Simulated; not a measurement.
## SiGe: one structure

An unreduced description of a crystal follows.

```
SiGe
1.0
   -2.60077     0.00000    -2.60077
    0.00000    -2.60077     2.60077
    5.20155     5.20155     5.20155
Ge Si
1 1
Direct
  0.52013   0.43703   0.72327
  0.52013   0.43703   0.22327
```

Task: Find the space group, the conventional cell and the occupied Wyckoff positions.

Result: Cubic, point group m-3m, Pearson symbol cF8, rock salt structure; the primitive cell holds 2 atoms. Sites, in one of the equivalent choices of origin:

Space group Fm-3m (No. 225); a = 5.2015 Å, b = 5.2015 Å, c = 5.2015 Å, α = 90.00°, β = 90.00°, γ = 90.00°

```json
[
 {"atom": "Ge", "site": "4b", "symmetry": "m-3m", "x": "0.5000", "y": "0.5000", "z": "0.5000"},
 {"atom": "Si", "site": "4a", "symmetry": "m-3m", "x": "0.0000", "y": "0.0000", "z": "0.0000"}
]
```

The structure was relaxed: r2SCAN, not spin-polarised, no dispersion term. These elements were put into this structure type; it need not be a real phase. (spglib and pymatgen; tolerance 0.01 Å.)
